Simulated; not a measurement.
**2H-HfCl2 monolayer in a perpendicular field**

What dipole does a perpendicular field induce in the 2H-HfCl2 monolayer, and does the gap follow? A positive field points along +c.

Method: plane-wave DFT, PBE-D3(BJ), built-in PAW (set soft_1); PAW set soft_1.

## 1. The structure

The cell holds 3 atoms: 2 Cl and 1 Hf. Its edges and angles: a = 3.561 Å, b = 3.561 Å, c = 38.008 Å, α = 90.0°, β = 90.0°, γ = 120.0°. Vacuum lies along c.

## 2. Relaxing the slab

The starting cell is a guess, so the in-plane lattice and the atoms are relaxed first, with the slab cut off from its images along the normal.

Input file input.yaml:

```yaml
crystal:
  lattice:
    - [3.5607, 0.0, 0.0]
    - [-1.78035, 3.0836566553, 0.0]
    - [0.0, 0.0, 38.0084534609]
  atoms:
    - { symbol: Cl, position: [0.3333333333, 0.6666666667, 0.453846406] }
    - { symbol: Hf, position: [0.0, 0.0, 0.5] }
    - { symbol: Cl, position: [0.3333333333, 0.6666666667, 0.546153594] }
  periodic: [true, true, false]
kpoints:
  mp_grid: { grid: [12, 12, 1] }
hamiltonian:
  xc: pbe
  dispersion: d3bj
  pseudopotentials: { kind: paw, paw: { folder: soft_1 } }
scf:
  occupations: { method: fermi_dirac, width: 0.05 }
  convergence: { dr2_threshold: 1.0e-09 }
relax:
  f_tol: 0.004
  max_steps: 90
  cell: {}
output:
  write_potential: true
  write_density: true
  volumetric_format: npy
```

Started as:

```
$ dft run input.yaml --threads 2 --pin off --max-ram 3072MiB --backend cpu --events-out ev --progress --plain --runs-dir out
```

Numbers of over 12 decimals in the logs are rounded to 6 here.

The log of the run:

```text
Warning: relax.cell: scf.convergence.dr2_threshold = 1e-9 eV is looser than the 1.64403096462e-10 eV advised for a relaxation that steers and ends on the stress (1e-10 eV for each atom of the cell: 3, times the square of relax.cell.stress_2d_tol = 0.05 N/m over 13.5 Å (the atoms' height at the walk's start and 5 Å past either face), 3.701e-2 GPa, over a crystal's default 0.05). What an SCF threshold leaves in a stress goes as its square root, and in the free energy as the threshold itself, and one threshold admits the most on a small cell: [figures from the program's tests cut] Set scf.convergence.dr2_threshold to 1.64403096462e-10 eV or tighter. [rest of the remark cut]
Engine: dft, aarch64-unknown-linux-gnu
Pseudopotentials: kind: paw
Pseudopotential: Cl, paw, valence charge 7, recommended cutoff 420 eV (normal), soft_1/Cl.paw
Pseudopotential: Hf, paw, valence charge 26, recommended cutoff 420 eV (normal), soft_1/Hf.paw
Functional definition: PBE
  parameter kappa = 0.804
  parameter beta = 0.066725
  exchange = pbe_x(kappa = kappa, mu = beta*pi^2/3)
  correlation = pbe_c(beta = beta)
Crystal: 3 atoms, lattice volume = 417.332 Å³
Basis set: ecut = 420 eV, 8065 PW (Γ), exchange–correlation on 48×48×512 points (8 copies of the dense FFT grid, shifted against one another)
Bands: 24, of which v1, the nominal top of the filled ones, is band 20 counted from 1 (19 counted from 0)
Symmetry: 12 space group operations
Space group: P-6m2 (ITA 187), of the structure as read, at distance tolerance 7.5e-5 Å
k-points: 19 of 144 (time reversal used)
Non-local potential: Cl, projectors of the file, l = 0: 2, l = 1: 2, l = 2: 1
Non-local potential: Hf, projectors of the file, l = 0: 3, l = 1: 2, l = 2: 2, l = 3: 3
PAW form: soft (Blöchl's): semilocal exchange-correlation on the pseudo side does not see the compensation charge
PAW one-centre angular grid: Cl, 110 points (default); XC on 64 Gauss nodes
PAW one-centre angular grid: Hf, 590 points (default); XC on 64 Gauss nodes
Initial density: superposition of atomic densities (neutral atoms: chi_scale 0, normalization atom)
Initial wavefunctions: pseudopotential atomic-orbital guess
Functional: x = pbe(κ = 0.804, μ = 0.219515), c = pbe(β = 0.066725)
iter 1 solved again at ethr=2.43e-3 eV; its pass at ethr=3.10e-3 eV (dr2=9.71e-1 eV) is discarded
SCF iter   1: F=—  HF=-17886.235127 eV  |F-HF|=—  |Δ(HF+E_count)|=         —  Δρ=1.29e-2  dr2=9.76e-1  ethr=2.43e-3  ⟨swp⟩=1.0  Hψ=3993  notcnv=0
preconditioner: auto → Resta (q_TF=auto, 1.846 Å⁻¹)  ε∞=1.7  [insulator: Δε(μ)=1.247 eV  Ē_g=12.277 eV  σ=0.050 eV  W_gap=1.00  n_scr=22 (ndim 8)  ℏωp=10.3 eV  f_vac=0.812  D(μ)=0.00/eV (n_scr^D=0)  ε∞_Penn≈1.7  vacuum switching on, ρ_ref=1.1e-2 e/Å³]
SCF iter   2: F=—  HF=-17885.997054 eV  |F-HF|=—  |Δ(HF+E_count)|=   2.38e-1  Δρ=5.65e-3  dr2=1.01e-1  ethr=2.43e-3  ⟨swp⟩=4.5  Hψ=1100  notcnv=0
SCF iter   3: F=—  HF=-17885.994878 eV  |F-HF|=—  |Δ(HF+E_count)|=   2.18e-3  Δρ=2.45e-3  dr2=2.75e-2  ethr=2.53e-4  ⟨swp⟩=3.4  Hψ=1312  notcnv=0
SCF iter   4: F=—  HF=-17885.989816 eV  |F-HF|=—  |Δ(HF+E_count)|=   5.06e-3  Δρ=1.04e-3  dr2=2.88e-3  ethr=6.88e-5  ⟨swp⟩=3.3  Hψ=1042  notcnv=0
SCF iter   5: F=—  HF=-17885.990519 eV  |F-HF|=—  |Δ(HF+E_count)|=   7.03e-4  Δρ=2.51e-4  dr2=2.32e-4  ethr=7.20e-6  ⟨swp⟩=2.9  Hψ=865  notcnv=0
SCF iter   6: F=—  HF=-17885.990550 eV  |F-HF|=—  |Δ(HF+E_count)|=   3.13e-5  Δρ=6.87e-5  dr2=1.41e-5  ethr=5.80e-7  ⟨swp⟩=3.4  Hψ=1085  notcnv=0
SCF iter   7: F=—  HF=-17885.990561 eV  |F-HF|=—  |Δ(HF+E_count)|=   1.10e-5  Δρ=2.21e-5  dr2=8.22e-7  ethr=3.52e-8  ⟨swp⟩=2.8  Hψ=957  notcnv=0
SCF iter   8: F=—  HF=-17885.990656 eV  |F-HF|=—  |Δ(HF+E_count)|=   9.52e-5  Δρ=4.16e-6  dr2=4.09e-8  ethr=2.05e-9  ⟨swp⟩=3.3  Hψ=1019  notcnv=0
SCF iter   9: F=—  HF=-17885.990656 eV  |F-HF|=—  |Δ(HF+E_count)|=   4.28e-8  Δρ=6.41e-7  dr2=1.12e-9  ethr=1.02e-10  ⟨swp⟩=3.1  Hψ=1066  notcnv=0
SCF iter  10: F=-17885.990656 eV  HF=-17885.990656 eV  |F-HF|=6.91e-11  |Δ(HF+E_count)|=  8.73e-10  Δρ=1.45e-7  dr2=4.58e-11  ethr=2.50e-12  ⟨swp⟩=12.1  Hψ=3819  notcnv=0
SCF 1 converged in 10 iterations: F = -17885.990656 eV  dr2 = 4.58e-11
  greatest PAW one-centre occupation: 0.998 electrons in one spin orbital (limit 2), on the Hf atom at site 1 (counted from 0), in its partial waves of l = 3
relax step   1: F+E_penalty+E_count = -17885.99065643 eV  Δ(F+E_penalty+E_count) = +0.000e0 eV  max|allowed force component| = 7.787e-1 eV/Å  Δτ_max = 0.0000 Å  P = -7.571 N/m  Ω = 417.332 Å³  fix = [c, alpha, beta]  reactions: c +0.000 N/m  (10 SCF iters, accepted)
Crystal: 3 atoms, lattice volume = 377.745 Å³
Basis set: ecut = 420 eV, 7435 PW (Γ), exchange–correlation on 48×48×512 points (8 copies of the dense FFT grid, shifted against one another)
Initial density: handed on by an earlier stage of this run
Initial wavefunctions: those handed on with the density
iter 1 solved again at ethr=9.33e-4 eV; its pass at ethr=3.10e-3 eV (dr2=3.73e-1 eV) is discarded
SCF iter   1: F=—  HF=-17886.413815 eV  |F-HF|=—  |Δ(HF+E_count)|=         —  Δρ=5.04e-3  dr2=3.81e-1  ethr=9.33e-4  ⟨swp⟩=1.8  Hψ=3880  notcnv=0
preconditioner: auto → Resta (q_TF=auto, 1.877 Å⁻¹)  ε∞=1.7  [insulator: Δε(μ)=1.410 eV  Ē_g=12.895 eV  σ=0.050 eV  W_gap=1.00  n_scr=22 (ndim 8)  ℏωp=10.8 eV  f_vac=0.821  D(μ)=0.00/eV (n_scr^D=0)  ε∞_Penn≈1.7  vacuum switching on, ρ_ref=1.2e-2 e/Å³]
SCF iter   2: F=—  HF=-17886.338660 eV  |F-HF|=—  |Δ(HF+E_count)|=   7.52e-2  Δρ=2.40e-3  dr2=4.94e-2  ethr=9.33e-4  ⟨swp⟩=4.6  Hψ=978  notcnv=0
SCF iter   3: F=—  HF=-17886.325486 eV  |F-HF|=—  |Δ(HF+E_count)|=   1.32e-2  Δρ=8.96e-4  dr2=2.41e-3  ethr=1.24e-4  ⟨swp⟩=4.3  Hψ=1170  notcnv=0
SCF iter   4: F=—  HF=-17886.325398 eV  |F-HF|=—  |Δ(HF+E_count)|=   8.81e-5  Δρ=2.35e-4  dr2=2.55e-4  ethr=6.01e-6  ⟨swp⟩=2.9  Hψ=1002  notcnv=0
SCF iter   5: F=—  HF=-17886.325407 eV  |F-HF|=—  |Δ(HF+E_count)|=   8.21e-6  Δρ=1.00e-4  dr2=2.19e-5  ethr=6.39e-7  ⟨swp⟩=3.4  Hψ=1036  notcnv=0
SCF iter   6: F=—  HF=-17886.325435 eV  |F-HF|=—  |Δ(HF+E_count)|=   2.87e-5  Δρ=3.13e-5  dr2=4.39e-6  ethr=5.48e-8  ⟨swp⟩=3.0  Hψ=1016  notcnv=0
SCF iter   7: F=—  HF=-17886.325432 eV  |F-HF|=—  |Δ(HF+E_count)|=   3.29e-6  Δρ=5.08e-6  dr2=8.32e-8  ethr=1.10e-8  ⟨swp⟩=3.1  Hψ=1098  notcnv=0
SCF iter   8: F=—  HF=-17886.325533 eV  |F-HF|=—  |Δ(HF+E_count)|=   1.01e-4  Δρ=1.60e-6  dr2=4.55e-9  ethr=2.08e-10  ⟨swp⟩=3.5  Hψ=1151  notcnv=0
SCF iter   9: F=-17886.325533 eV  HF=-17886.325533 eV  |F-HF|=4.84e-10  |Δ(HF+E_count)|=   1.15e-8  Δρ=4.64e-7  dr2=7.66e-10  ethr=2.50e-12  ⟨swp⟩=13.2  Hψ=4139  notcnv=0
[...]
preconditioner: auto → Resta (q_TF=auto, 1.895 Å⁻¹)  ε∞=1.8  [insulator: Δε(μ)=0.939 eV  Ē_g=12.790 eV  σ=0.050 eV  W_gap=1.00  n_scr=22 (ndim 8)  ℏωp=11.1 eV  f_vac=0.814  D(μ)=0.00/eV (n_scr^D=0)  ε∞_Penn≈1.8  vacuum switching on, ρ_ref=1.2e-2 e/Å³]
SCF iter   2: F=—  HF=-17886.392391 eV  |F-HF|=—  |Δ(HF+E_count)|=   8.96e-3  Δρ=1.41e-3  dr2=9.44e-3  ethr=1.19e-4  ⟨swp⟩=4.4  Hψ=1074  notcnv=0
SCF iter   3: F=—  HF=-17886.390547 eV  |F-HF|=—  |Δ(HF+E_count)|=   1.84e-3  Δρ=8.25e-4  dr2=1.90e-3  ethr=2.36e-5  ⟨swp⟩=3.3  Hψ=1072  notcnv=0
SCF iter   4: F=—  HF=-17886.390360 eV  |F-HF|=—  |Δ(HF+E_count)|=   1.87e-4  Δρ=3.60e-4  dr2=3.89e-4  ethr=4.76e-6  ⟨swp⟩=2.6  Hψ=806  notcnv=0
SCF iter   5: F=—  HF=-17886.390328 eV  |F-HF|=—  |Δ(HF+E_count)|=   3.27e-5  Δρ=8.88e-5  dr2=1.82e-5  ethr=9.73e-7  ⟨swp⟩=3.0  Hψ=876  notcnv=0
SCF iter   6: F=—  HF=-17886.390349 eV  |F-HF|=—  |Δ(HF+E_count)|=   2.17e-5  Δρ=2.18e-5  dr2=8.87e-7  ethr=4.55e-8  ⟨swp⟩=3.1  Hψ=1008  notcnv=0
SCF iter   7: F=—  HF=-17886.390442 eV  |F-HF|=—  |Δ(HF+E_count)|=   9.29e-5  Δρ=3.53e-6  dr2=5.09e-8  ethr=2.22e-9  ⟨swp⟩=3.1  Hψ=1014  notcnv=0
SCF iter   8: F=—  HF=-17886.390442 eV  |F-HF|=—  |Δ(HF+E_count)|=   1.54e-8  Δρ=1.04e-6  dr2=3.20e-9  ethr=1.27e-10  ⟨swp⟩=3.6  Hψ=1158  notcnv=0
SCF iter   9: F=-17886.390442 eV  HF=-17886.390442 eV  |F-HF|=4.00e-10  |Δ(HF+E_count)|=   1.02e-9  Δρ=2.26e-7  dr2=1.28e-10  ethr=2.50e-12  ⟨swp⟩=12.8  Hψ=4092  notcnv=0
SCF 3 converged in 9 iterations: F = -17886.390442 eV  dr2 = 1.28e-10
relax step   3: F+E_penalty+E_count = -17886.39044230 eV  Δ(F+E_penalty+E_count) = -6.491e-2 eV  max|allowed force component| = 1.321e-1 eV/Å  Δτ_max = 0.1284 Å  P = +0.640 N/m  Ω = 356.527 Å³  energy of the carried Pulay correction = +1.012e-3 eV  fix = [c, alpha, beta]  reactions: c +0.000 N/m  (9 SCF iters, accepted)
[...]
relax step   4: F+E_penalty+E_count = -17886.39682986 eV  Δ(F+E_penalty+E_count) = -6.388e-3 eV  max|allowed force component| = 2.139e-2 eV/Å  Δτ_max = 0.0270 Å  P = -0.196 N/m  Ω = 363.274 Å³  energy of the carried Pulay correction = +8.921e-4 eV  fix = [c, alpha, beta]  reactions: c +0.000 N/m  (7 SCF iters, accepted)
[...]
relax step   5: F+E_penalty+E_count = -17886.39700680 eV  Δ(F+E_penalty+E_count) = -1.769e-4 eV  max|allowed force component| = 5.599e-3 eV/Å  Δτ_max = 0.0014 Å  P = +0.020 N/m  Ω = 362.316 Å³  energy of the carried Pulay correction = +9.090e-4 eV  fix = [c, alpha, beta]  reactions: c +0.000 N/m  (7 SCF iters, accepted)
[...]
relax step   6: F+E_penalty+E_count = -17886.39701009 eV  Δ(F+E_penalty+E_count) = -3.288e-6 eV  max|allowed force component| = 8.951e-5 eV/Å  Δτ_max = 0.0006 Å  P = +0.000 N/m  Ω = 362.356 Å³  energy of the carried Pulay correction = +9.083e-4 eV  fix = [c, alpha, beta]  reactions: c +0.000 N/m  (5 SCF iters, accepted)
Initial wavefunctions: pseudopotential atomic-orbital guess (no wavefunctions were taken with the density)
iter 1 solved again at ethr=6.12e-7 eV; its pass at ethr=3.10e-3 eV (dr2=2.45e-4 eV) is discarded
SCF iter   1: F=—  HF=-17886.396201 eV  |F-HF|=—  |Δ(HF+E_count)|=         —  Δρ=3.13e-5  dr2=4.56e-7  ethr=6.12e-7  ⟨swp⟩=5.7  Hψ=5672  notcnv=0
eigensolver tolerance schedule: the retry pair's looser diagonalisation over-reported the residual by 535.84 of it (diagonalisation noise at 0.12 of the residual, at the tolerance the schedule requests for it); recorded, not acted on — ethr = c·dr2/N_el stays at c = 1.0e-1
preconditioner: auto → Resta (q_TF=auto, 1.890 Å⁻¹)  ε∞=1.7  [insulator: Δε(μ)=1.013 eV  Ē_g=12.827 eV  σ=0.050 eV  W_gap=1.00  n_scr=22 (ndim 8)  ℏωp=11.0 eV  f_vac=0.816  D(μ)=0.00/eV (n_scr^D=0)  ε∞_Penn≈1.7  vacuum switching on, ρ_ref=1.2e-2 e/Å³]
SCF iter   2: F=—  HF=-17886.396207 eV  |F-HF|=—  |Δ(HF+E_count)|=   5.89e-6  Δρ=2.79e-5  dr2=1.47e-6  ethr=1.14e-9  ⟨swp⟩=4.5  Hψ=1574  notcnv=0
SCF iter   3: F=—  HF=-17886.396206 eV  |F-HF|=—  |Δ(HF+E_count)|=   2.63e-7  Δρ=1.09e-5  dr2=1.39e-7  ethr=1.14e-9  ⟨swp⟩=2.7  Hψ=907  notcnv=0
SCF iter   4: F=—  HF=-17886.396207 eV  |F-HF|=—  |Δ(HF+E_count)|=   8.99e-8  Δρ=4.94e-6  dr2=9.82e-8  ethr=3.47e-10  ⟨swp⟩=3.4  Hψ=1063  notcnv=0
SCF iter   5: F=—  HF=-17886.396207 eV  |F-HF|=—  |Δ(HF+E_count)|=   1.04e-9  Δρ=1.61e-6  dr2=4.72e-9  ethr=2.45e-10  ⟨swp⟩=2.8  Hψ=798  notcnv=0
SCF iter   6: F=-17886.396207 eV  HF=-17886.396207 eV  |F-HF|=4.33e-10  |Δ(HF+E_count)|=   3.65e-9  Δρ=2.51e-7  dr2=1.25e-10  ethr=2.50e-12  ⟨swp⟩=13.9  Hψ=5048  notcnv=0
SCF 7 converged in 6 iterations: F = -17886.396207 eV  dr2 = 1.25e-10
relax step   7: F+E_penalty+E_count = -17886.39620655 eV  Δ(F+E_penalty+E_count) = +8.035e-4 eV  max|allowed force component| = 5.412e-4 eV/Å  Δτ_max = 0.0000 Å  P = -0.001 N/m  Ω = 362.356 Å³  fix = [c, alpha, beta]  reactions: c +0.000 N/m  stress off target by 1.35e-3 N/m on what of the cell is left free  SCF on the basis re-selected at this cell (its energy is not comparable with the rows above)  (6 SCF iters)
basis re-selected at this cell: Δ(F+E_penalty+E_count) = +8.035e-4 eV, ΔP = -0.002 N/m vs the last step (what re-selecting the basis moved, of the pressure what is left beyond the Pulay correction that the steps carried, after the strain that the cell walked since its last selection, with what the two solves' SCF thresholds leave and, on support functions, any second-order correction that the steps lacked; it is no m [...]
SCF converged after 6 iterations
Free energy (F): -17886.396207 eV
Harris-Foulkes:  -17886.396207 eV  (|F-HF|=4.33e-10)
Internal energy: -17886.396202 eV  (E = F + TS)
E sigma→0 (E₀):  -17886.396204 eV
Entropy (-TS):   -0.000004 eV (-0.001 meV/atom)
Fermi energy:    -3.258619 eV
--- Per-component energies (eV) ---
  E_band       = -787.014208
  E_kinetic    = 715.393180
  E_local      = -132081.957992  (includes V_loc(G=0)·N_el)
  E_nonlocal   = 121.747775
  E_hartree    = 65504.356096
  E_xc         = -481.885260
  E_vxc        = -488.701035  (∫ρ·V_xc dr)
  E_paw        = -9014.622298  (= ΣΔE_a)
  E_vpaw       = -62.207598  (= ΣTr[D̂ρ^β])
  E_aug_tail   = 0.000285  (compensation charges beyond the density's cutoff)
  E_ewald      = 57351.236662
  E_disp       = -0.664650  (pairwise vdW)
  E_smearing   = -0.000004  (= −TS)
  E_closure    = -0.000000  (closes the sum)
  Σ components = -17886.396207   (vs F -17886.396207, Δ=0.00e0)
--- Forces (eV/Å), atoms counted from 1 ---
  atom   1  Cl     0.00000000    -0.00000000    -0.00054117
  atom   2  Hf    -0.00000000     0.00000000     0.00000000
  atom   3  Cl    -0.00000000    -0.00000000     0.00054117
  max |Σ_I F_I| component: 3.01e-17 eV/Å
--- 2D stress c σ (N/m, compression-positive) ---
       -0.001351       0.000000       0.000000
        0.000000      -0.001351       0.000000
        0.000000       0.000000       0.000000
  P = ½ c Tr σ = -0.0014 N/m
--- Band table (eV; the first three rows and the last of 19) ---
  k-point 0: bands = [... 16 lower, -8.3421, -8.0900, -8.0900, -4.6224, -2.3487, -2.3487, -1.7996, -1.2889]
  k-point 1: bands = [... 16 lower, -8.3443, -8.2801, -8.1801, -4.5898, -2.5011, -2.2424, -1.4341, -1.3918]
  k-point 2: bands = [... 16 lower, -8.7155, -8.4099, -8.3577, -4.5829, -2.6653, -1.9062, -1.4611, -0.9071]
  k-point 18: bands = [... 16 lower, -10.0279, -9.8214, -9.3376, -3.7067, -1.3229, -1.0434, -0.7221, 0.6419]
  the weakly bound empty levels are not read free of the cell's end (no_gap_told)
--- Relaxed structure (6 steps of the walk, 6 accepted, 1 SCFs on fresh bases) ---
  F+E_penalty+E_count = -17886.39620655 eV   max|allowed force component| = 5.412e-4 eV/Å   (the final SCF, on the basis selected at the relaxed cell)
  cell:  # Å, volume = 362.3563 Å³
    - [3.317894, 0.0, 0.0]
    - [-1.658947, 2.873380, 0.0]
    - [0.0, 0.0, 38.0084534609]
  atoms:
    - { symbol: Cl, position: [0.333333, 0.666667, 0.454309] }
    - { symbol: Hf, position: [0, -2.878355989888596e-17, 0.5] }
    - { symbol: Cl, position: [0.333333, 0.666667, 0.545691] }
```

Run time: 67 s. Hardware: 2 threads of Arm Neoverse V1, shared host; peak memory 0.6 GiB.

The steps of the relaxation:

| step | energy less that of the first step (eV) | largest force component (eV/Å) | volume (Å³) |
| --- | --- | --- | --- |
| 1 | 0.0000 | 0.7787 | 417.33 |
| 2 | -0.3349 | 0.6256 | 377.75 |
| 3 | -0.3998 | 0.1321 | 356.53 |
| 4 | -0.4062 | 0.0214 | 363.27 |
| 5 | -0.4064 | 0.0056 | 362.32 |
| 6 | -0.4064 | 0.0001 | 362.36 |
| 7* | -0.4056 | 0.0005 | 362.36 |

Relaxation steps marked * repeat the geometry before them on a plane-wave basis chosen anew for their cell, so energy and pressure can jump there.

Forces are held to the 12 operations that the run works with; a distortion that breaks them can't arise in this run.

| cell as run | before | after | change |
| --- | --- | --- | --- |
| a (Å) | 3.561 | 3.318 | -6.8 % |
| b (Å) | 3.561 | 3.318 | -6.8 % |

The atoms that moved most (Å, along periodic axes as changes of fractional coordinates times the final cell, across vacuum about the mean position):

| atom | dx | dy | dz | length |
| --- | --- | --- | --- | --- |
| Cl3 | 0.000 | 0.000 | -0.018 | 0.018 |
| Cl1 | 0.000 | 0.000 | 0.018 | 0.018 |

Final coordinates:

```cif
data_structure
_symmetry_space_group_name_H-M 'P 1'
_symmetry_Int_Tables_number 1
_cell_length_a 3.3179
_cell_length_b 3.3179
_cell_length_c 38.0085
_cell_angle_alpha 90.000
_cell_angle_beta 90.000
_cell_angle_gamma 120.000
_cell_volume 362.36
loop_
_atom_site_label
_atom_site_type_symbol
_atom_site_fract_x
_atom_site_fract_y
_atom_site_fract_z
_atom_site_occupancy
Cl1 Cl 0.33333 0.66667 0.45431 1
Hf2 Hf 0.00000 0.00000 0.50000 1
Cl3 Cl 0.33333 0.66667 0.54569 1
```

The lattice constant a goes from 3.561 to 3.318 Å.

[end of part 1 of 2]

[Logs are printed without paths, hosts, clocks, repeated set-up lines and the standing remarks that a program may print on its own settings, such as how far it seeks lower states.]

[Hosts, paths, dates, database ids (printed as entryN), source tags and the programs' standing remarks are cut or masked in the printed files.]

[Maps of the electrostatic potential energy from the program leave out the sawtooth potential of an applied field or a dipole correction, so their vacuum need not be flat; planar profiles and work functions include it.]
